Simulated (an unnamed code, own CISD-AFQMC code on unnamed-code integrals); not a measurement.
AlF, SMILES `[F][Al]` (lower singlet) (charge 0, multiplicity 1). This singlet lies 3.28 eV below the relaxed triplet at the level composite: frozen-core CCSD(T) with HF/cc-pV5Z and the correlation energy extrapolated as X^-3 from cc-pVQZ and cc-pV5Z, plus CCSDT(Q) minus CCSD(T) in cc-pVTZ // B3LYP-D3(BJ)/def2-TZVP (unnamed code).

Z-matrix (Å, degrees):
```
F
Al 1 1.6716
```
Charge 0, multiplicity 1.

Frozen-core correlation energies in cc-pVTZ at a geometry from B3LYP-D3(BJ)/def2-TZVP, on an HF energy of -341.47024 Ha (<S^2> = 0.00). Wave-function levels are from the unnamed code, the walk from an own CISD-AFQMC code on the unnamed code integrals (time step 0.005/Ha, trial state from CCSD amplitudes, largest double 0.11).

| level | correlation energy (mHa) |
|---|---|
| MP2 | -310.9 |
| CCSD | -319.6 |
| CCSD(T) | -329.0 |
| CCSDT(Q) | -329.5 |

**Question.** What correlation energy does phaseless AFQMC give, and where does it lie among these levels?

**Answer.** -329.3 ± 0.3 mHa (one standard error). AFQMC minus each level: MP2 -18.4 mHa, CCSD -9.7 mHa, CCSD(T) -0.3 mHa, CCSDT(Q) +0.3 mHa.
